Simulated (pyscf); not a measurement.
7 silicon, germanium or tin steps of one kind (1,1-elimination, closed-shell): barrier in kJ/mol, from the separated reactants or the lowest minimum found. Optimised with ωB97X-D3(BJ)/def2-SVP in PySCF. Functionals in def2-TZVP; the last column is ωB97M-D3(BJ)/def2-TZVP. Rows were drawn at random from the steps of this kind and element class whose saddle was verified and whose references are stable.

```csv
step,PBE,B3LYP-D3(BJ),r²SCAN,ωB97M-D3(BJ)
`[CH3][SiH]([CH3])[CH3]` → `[CH4]` + `[CH3][Si][CH3]` [singlet],285.5,315.2,306.8,325.3
`[F][GeH]([F])[GeH3]` → `[GeH4]` + `[F][Ge][F]` [singlet],201.6,218.3,216.5,225.3
`[Cl][GeH2][GeH3]` → `[GeH4]` + `[Cl][GeH]` [singlet],[?],177.5,173.4,184.9
`[F][SiH2][O][SiH3]` -> `[F][Si][O][SiH3]` [singlet] + `[H][H]`,[?],346.6,338.0,356.9
`[F][Si]([F])([F])[Si]([F])([F])[F]` → `[F][Si]([F])([F])[F]` + `[F][Si][F]` [singlet],179.2,200.1,194.3,188.8
`[CH3][CH]([CH3])[CH2][GeH3]` → `[GeH2]` [singlet] + `[CH3][CH]([CH3])[CH3]`,222.5,244.8,237.6,260.1
`[SiH3][O][PH2]` → `[SiH][O][PH2]` [singlet] + `[H][H]`,248.4,281.5,268.8,288.2
```

**Question.** What belongs in the gaps?

**Answer.** 
- `[Cl][GeH2][GeH3]` → `[GeH4]` + `[Cl][GeH]` [singlet], PBE: 160.1
- `[F][SiH2][O][SiH3]` -> `[F][Si][O][SiH3]` [singlet] + `[H][H]`, PBE: 313.8

Differences from the last column (kJ/mol): PBE: mean -31.2, median -37.6, mean size 31.2, lower in 7 of 7; B3LYP-D3(BJ): mean -6.5, median -7.4, mean size 9.7, lower in 6 of 7; r²SCAN: mean -13.4, median -18.5, mean size 15.0, lower in 6 of 7. PBE is closest for row 5 (9.5 kJ/mol apart) and farthest for row 4 (43.1 kJ/mol). PBE, r²SCAN and M06-2X carry no added dispersion term. The last column is a level with limits of its own. Each barrier is that of the saddle found. Elements up to Kr have no core potential and no relativistic terms here.
